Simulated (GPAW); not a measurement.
GPAW run on K2Se (Fm-3m, 3 atoms in the cell): self-consistent single point.

Method of the run: PBEsol, GPAW PAW datasets PBEsol (made by gpaw-setup) (plane waves; GPAW 25.7.0).

```yaml
crystal:
  lattice:
    - [0.00000, 3.83595, 3.83595]
    - [3.83595, 0.00000, 3.83595]
    - [3.83595, 3.83595, 0.00000]
  atoms:
    - { symbol: K, position: [0.25000, 0.25000, 0.25000] }
    - { symbol: K, position: [0.75000, 0.75000, 0.75000] }
    - { symbol: Se, position: [0.00000, 0.00000, 0.00000] }
```

Reference input (self-consistent single point, DFT LDA (Perdew-Wang 92), plane waves, GPAW PAW datasets LDA (gpaw-data 1.0.1)): mode = pw; ecut = 550 eV; xc = LDA; kpts = 8 8 8; mesh shift (steps) = 0 0 0; occupations.name = fixed-uniform; nbands = -8; convergence.density = 1e-05 e/electron; convergence.bands = -6; symmetry.symmorphic = false; symmetry.tolerance = 0.0005; maxiter = 120. This run's input differs from it in these lines:

```diff
@@ -14,3 +14,3 @@
 calc = GPAW(mode=PW(550),
-            xc='LDA',
+            xc='PBEsol',
             kpts={'size': (8, 8, 8), 'gamma': True},
```

Its files differ too (potentials: GPAW PAW datasets PBEsol (made by gpaw-setup)).

Output, abridged:

```
     iter     time        total  log10-change:
                         energy   eigst   dens
iter:   1 --:--:--   -10.624513   +0.27
iter:   2 --:--:--   -10.447509   +0.17  -1.13
iter:   3 --:--:--    -9.746569   -0.49  -1.17
iter:   4 --:--:--    -9.756828   -1.23  -1.44
iter:   5 --:--:--    -9.733604   -1.55  -1.45
iter:   6 --:--:--    -9.729192   -2.27  -2.17
iter:   7 --:--:--    -9.729907c  -2.73  -2.24
iter:   8 --:--:--    -9.728551c  -3.32  -2.52
iter:   9 --:--:--    -9.728819c  -3.53  -2.96
iter:  10 --:--:--    -9.728399c  -4.15  -2.86
iter:  11 --:--:--    -9.728400c  -4.93  -3.96
iter:  12 --:--:--    -9.728400c  -5.43  -4.06
iter:  13 --:--:--    -9.728403c  -5.74  -4.13
iter:  14 --:--:--    -9.728403c  -6.20  -4.45
iter:  15 --:--:--    -9.728403c  -6.71  -5.00
iter:  16 --:--:--    -9.728403c  -7.11  -5.04c
iter:  17 --:--:--    -9.728403c  -7.48c -5.09c
Converged after 17 iterations.

Dipole moment: (-0.000000, -0.000000, -0.000000) |e|*Ang

Energy contributions relative to reference atoms: (reference = -98779.182723)

Kinetic:         +1.283360
Potential:       +0.941584
External:        +0.000000
XC:             -10.544089
Entropy (-ST):   +0.000000
Local:           -1.409258
SIC:             +0.000000
--------------------------
Free energy:     -9.728403
Extrapolated:    -9.728403

Showing only first 2 kpts
 Kpt  Band  Eigenvalues  Occupancy
  0    10      1.02474    2.00000
  0    11      1.02474    2.00000
  0    12      3.22506    0.00000
  0    13      6.44180    0.00000

  1    10      1.04555    2.00000
  1    11      1.04555    2.00000
  1    12      3.67440    0.00000
  1    13      6.29540    0.00000

Fermi level: 2.19144

Gap: 2.067 eV
Transition (v -> c):
   [... lines left out ...]
Direct gap: 2.200 eV
Transition at: (s=0, k=0, n=11, [0.00, 0.00, 0.00])
Energy (eV): -9.728403

Forces in eV/Ang:
  0 K    -0.00000    0.00000    0.00000
  1 K     0.00000    0.00000    0.00000
  2 Se    0.00000    0.00000    0.00000

Stress tensor:
     0.002787     0.000000     0.000000
     0.000000     0.002787    -0.000000
     0.000000    -0.000000     0.002787
Stress (GPa, Voigt): [ 0.4465  0.4465  0.4465 -0.      0.      0.    ]
```

The run converged in 17 iterations. GPAW prints stress with tension positive. Against the reference run the pressure goes from -1.52 to -0.45 GPa and the gap on the mesh goes from 1.906 to 2.067 eV.

The starting cell comes from a database of computed structures (which also holds hypothetical and non-ambient phases and stackings), without a prior relaxation at this level.

Cost on one core of a shared machine: roughly 30 s.
